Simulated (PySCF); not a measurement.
Gas-phase reaction: 2 SiHF + HF = SiH₂F + SiHF₂

Energies from PySCF, thermal terms from the rigid-rotor harmonic-oscillator model, ideal gas at 1 bar. † marks an energy on the PBE0/def2-TZVP geometry and frequencies; other levels use their own. MP2 and CCSD(T) freeze the core. 6-31G* has spherical d functions here. Open shells (unrestricted): SiH₂F (multiplicity 2), SiHF₂ (multiplicity 2); the rest are closed-shell singlets. B3LYP is the form with VWN-RPA correlation. SiHF, SiH₂F, SiHF₂: computed as isolated molecules; such fragments, hydroxides, amides, oligomers or adducts are transient or little studied in the gas. MP2 isn't extrapolated to the basis-set limit; its ΔH°(298 K) is -203.0 kJ in def2-SVP and -215.7 kJ in def2-TZVPP. CCSD(T) isn't extrapolated to the basis-set limit; its ΔH°(298 K) is -165.0 kJ in def2-SVP and -183.0 kJ in def2-TZVPP. The harmonic model lacks anharmonicity and excited electronic states, which grow with temperature; levels with a mode under 35 cm⁻¹ are left out.

ΔH° and ΔS° at 298 K: B3LYP/6-31G* -221 kJ, -130 J/K; CCSD(T)/def2-SVP† -165 kJ, -130 J/K; HF/def2-TZVP† -281 kJ, -130 J/K; MP2/def2-SVP† -203 kJ, -130 J/K.

Task: With the heat capacities included, give log10 K (1 bar) at 500, 600, 800, 1600, 1800 K from B3LYP/6-31G*, CCSD(T)/def2-SVP†, HF/def2-TZVP†, MP2/def2-SVP†.

Result: 
```
T (K)  B3LYP/6-31G*  CCSD(T)/def2-SVP†  HF/def2-TZVP†  MP2/def2-SVP†
-----  ------------  -----------------  -------------  -------------
500            16.2               10.4           22.5           14.4
600            12.3                7.5           17.6           10.8
800             7.5                3.9           11.5            6.4
1600            0.5               -1.3            2.5           -0.1
1800           -0.3               -1.9            1.5           -0.8
```
